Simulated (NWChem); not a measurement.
# C3H6FNSi; SMILES [SiH2](F)/C=N/C=C

```xyz
12

C      0.2220    -3.4618     0.0000
C     -0.4625    -2.2974     0.0000
N      0.1978    -1.0708     0.0000
C     -0.4937     0.0217     0.0000
Si     0.5122     1.6171     0.0000
F     -0.5221     2.8943     0.0000
H      1.3227    -3.4495     0.0000
H     -0.3002    -4.4294     0.0000
H     -1.5761    -2.2881     0.0000
H     -1.6169     0.0095     0.0000
H      1.3594     1.6954     1.2355
H      1.3594     1.6954    -1.2355
```
Atoms are numbered in this order, from 1.

All runs: NWChem. Pople sets run with spherical d functions. All runs use the structure optimised with PBE-D3(BJ)/def2-SVP. B3LYP is NWChem's, with the RPA form of VWN correlation.

**Question.** Taking B3LYP/6-311++G** as the yardstick, which of these has the fewest basis functions while keeping “dipole (D)” within 0.2 D of it: B3LYP/STO-3G; B3LYP/6-31+G*; B3LYP/6-31G*; B3LYP/6-311G**; B3LYP/3-21G?

**Answer.** B3LYP/3-21G.
| level | basis functions | dipole (D) | relative time (rough) |
|---|---|---|---|
| B3LYP/STO-3G | 40 | 0.80 | 1 |
| B3LYP/3-21G | 70 | 1.95 | 1 |
| B3LYP/6-31G* | 100 | 1.80 | 4 |
| B3LYP/6-31+G* | 124 | 1.91 | 9 |
| B3LYP/6-311G** | 152 | 1.87 | 10 |
| B3LYP/6-311++G** | 182 | 1.94 | 20 |

The yardstick is one finite set, not the basis-set limit.
